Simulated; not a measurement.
Complexes with Cl (SMILES), at minima found by a random search and relaxed with B3LYP-D3(BJ)/def2-TZVP or GFN2-xTB; rigid monomers, counterpoise for basis-set methods; #1 marks a second minimum.

Comparison levels: MP2/CBS(aug-cc-pV(D+d)Z, aug-cc-pV(T+d)Z) + ΔCCSD(T)/aug-cc-pV(D+d)Z for Cl ··· C[SiH3] #1; MP2/CBS(aug-cc-pV(T+d)Z, aug-cc-pV(Q+d)Z) + ΔCCSD(T)/aug-cc-pV(D+d)Z for Cl ··· [SiH3]Cl; MP2/CBS(def2-TZVPPD, def2-QZVPPD) + ΔCCSD(T)/def2-TZVPPD for Cl ··· [GeH4] #1, Cl ··· [AsH3] #1. Inner cores are frozen. CBS: X⁻³ on the correlation energy. It is one level among others.

Programs: unnamed code, PySCF. Each number belongs to the level named with it.

```csv
system,PBE-D3(BJ)/def2-TZVPPD,B2PLYP-D4/def2-TZVPPD,M06-2X/6-31G* (no counterpoise),wB97X-V/def2-TZVPPD,comparison level
Cl ··· [SiH3]Cl,-3.20,-2.41,-3.14,-2.51,…
Cl ··· [GeH4] #1,-1.60,-0.92,-1.10,-0.91,-0.98
Cl ··· C[SiH3] #1,-2.70,-1.75,-1.92,-1.75,-1.80
Cl ··· [AsH3] #1,-1.10,-0.67,-0.84,-0.81,…
```

Problem. Values are the interaction energy in kcal/mol. Complete the blanks.

Solution. 
- Cl ··· [AsH3] #1, comparison level: -0.80
- Cl ··· [SiH3]Cl, comparison level: -2.61
